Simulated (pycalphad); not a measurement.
CALPHAD calculation (pycalphad, COST 507 light-alloy database (1999)), 1 atm. The database dates from 1999; later assessments differ in places, in temperatures and in the compounds included. Amounts are mole fractions of atoms.

Q: Give the equilibrium state of Cr-43.5Al (at.%) at 1430 K.

A: BCC_A2, fraction 0.969, with 42.9 Al at.%; AL8CR5_H, fraction 0.031, with 61.5 Al at.%.

Q: Give the equilibrium state of Cr-43.5Al (at.%) at 910 K.

A: ALCR2, fraction 0.640, with 33.3 Al at.%; AL8CR5_L, fraction 0.360, with 61.5 Al at.%.

Database names, with the compositions (at.%) that they take in these runs: AL8CR5_H: Al 62 Cr 38; AL8CR5_L: Al 62 Cr 38; ALCR2: Cr 67 Al 33. BCC_A2 is bcc.
